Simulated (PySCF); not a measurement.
Gas-phase reaction: 3 BH3 + 2 C3H6 (cyclic) + 3 CH2Cl2 → 3 BHCl2 + 3 C3H8

Computed with PySCF and rigid-rotor harmonic-oscillator thermochemistry at 1 bar. † marks an energy on the PBE0/def2-TZVP geometry and frequencies. CCSD(T) freezes the core. All species are closed-shell singlets. CCSD(T) isn't extrapolated to the basis-set limit.

PBE0/def2-SVP† gives ΔH°(298 K) = -1298 kJ.

What do CCSD(T)/def2-SVP†, PBE/def2-TZVP†, HF/def2-TZVP† give?

CCSD(T)/def2-SVP†: -1313 kJ; PBE/def2-TZVP†: -1185 kJ; HF/def2-TZVP†: -1143 kJ. For scale, ΔH°(298 K) is -1298 kJ at this level, -1190 kJ at ωB97M-V/def2-TZVP†, and runs from -1330 to -875 kJ over the 20 levels computed.
